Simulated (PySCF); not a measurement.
C₃H₆O₂Si, SMILES C[C@H]1O[SiH2]C1=O.

Geometry: PBE-D3(BJ)/def2-SVP. The structure was generated by enumeration; whether it is a known compound was not checked.

These are PBE-D3(BJ)/def2-SVP (PySCF) values and carry that method's errors.

Frequencies are harmonic and unscaled.

```tsv
mode	ν (cm⁻¹)	IR (km/mol)	moving atoms (share of kinetic energy)
1	79	4.5	O 44 %, H 22 %, C 19 %, Si 15 %
2	194	2.7	C 41 %, O 33 %, H 26 %
3	209	0.4	H 95 %
4	298	6.5	H 47 %, O 23 %, C 22 %
5	351	2.9	H 32 %, Si 29 %, O 25 %, C 15 %
6	377	0.7	C 39 %, H 33 %, O 21 %
7	512	1.9	C 40 %, Si 24 %, H 21 %, O 14 %
8	588	13.5	O 48 %, C 33 %, H 15 %
9	622	16.5	H 83 %
10	660	19.8	C 56 %, H 29 %
11	733	58.6	H 66 %, C 13 %, Si 13 %
12	791	36.8	O 62 %, Si 20 %, H 13 %
13	853	32.4	C 48 %, H 39 %, O 10 %
14	899	173.3	C 44 %, O 30 %, H 23 %
15	940	100.5	H 92 %
16	982	4.0	H 66 %, C 33 %
17	1062	57.2	C 49 %, H 36 %, O 15 %
18	1094	6.4	C 65 %, H 34 %
19	1208	1.3	H 61 %, C 36 %
20	1283	7.0	H 78 %, C 21 %
21	1325	11.3	H 76 %, C 24 %
22	1400	8.5	H 95 %
23	1415	4.3	H 96 %
24	1833	239.9	C 61 %, O 38 %
25	2144	107.5	H 98 %
26	2157	128.6	H 95 %
27	2930	27.4	H 92 %
28	2977	10.4	H 97 %
29	3074	9.6	H 90 %, C 10 %
30	3082	4.5	H 90 %, C 10 %
```
